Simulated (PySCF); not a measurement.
Gas-phase reaction: 5 C2H6 + 2 C4H6 (butadiene) → 6 C3H7 (n-propyl)

Method: PySCF energies plus ideal-gas RRHO corrections (1 bar). Table values come from the NASA 1993 polynomials. † marks an energy on the PBE0/def2-TZVP geometry and frequencies; other levels use their own. 6-31G* has spherical d functions here. Open shells (unrestricted): C3H7 (n-propyl) (multiplicity 2); the rest are closed-shell singlets. B3LYP is the form with VWN-RPA correlation. No R ln 2 is added for the mirror-image form of C3H7 (n-propyl). The harmonic model lacks anharmonicity and excited electronic states, which grow with temperature; levels with a mode under 35 cm⁻¹ are left out. Internal rotation in C2H6, C4H6 (butadiene), C3H7 (n-propyl) is treated as a harmonic vibration of one conformer, which makes the entropy rough. The table's entry may be an old estimate for C3H7 (n-propyl) (not checked at source).

ΔH° and ΔS° at 298 K: table 802 kJ, 34 J/K; B3LYP/6-31G* 774 kJ, 30 J/K; B3LYP/def2-TZVP† 786 kJ, 38 J/K; BLYP/def2-TZVP† 826 kJ, 38 J/K; HF/def2-TZVP† 498 kJ, 38 J/K.

Problem. With the heat capacities included, give log10 K at 600, 1000, 1200, 1400, 1800 K for each.

Solution. 
| T (K) | table | B3LYP/6-31G* | B3LYP/def2-TZVP† | BLYP/def2-TZVP† | HF/def2-TZVP† |
|---|---|---|---|---|---|
| 600 | -68.0 | -65.3 | -66.0 | -69.5 | -41.0 |
| 1000 | -40.0 | -37.7 | -38.0 | -40.0 | -22.9 |
| 1200 | -33.0 | -30.7 | -30.8 | -32.6 | -18.3 |
| 1400 | -28.0 | -25.6 | -25.7 | -27.2 | -15.0 |
| 1800 | -21.4 | -18.8 | -18.8 | -20.0 | -10.5 |
Ten kJ in ΔG° is worth 0.87 decades in K at 600 K and 0.29 at 1800 K. Holding ΔH° and ΔS° at their 298 K values would give -21.5 (table), -20.9 (B3LYP/6-31G*), -20.8 (B3LYP/def2-TZVP†) at 1800 K.
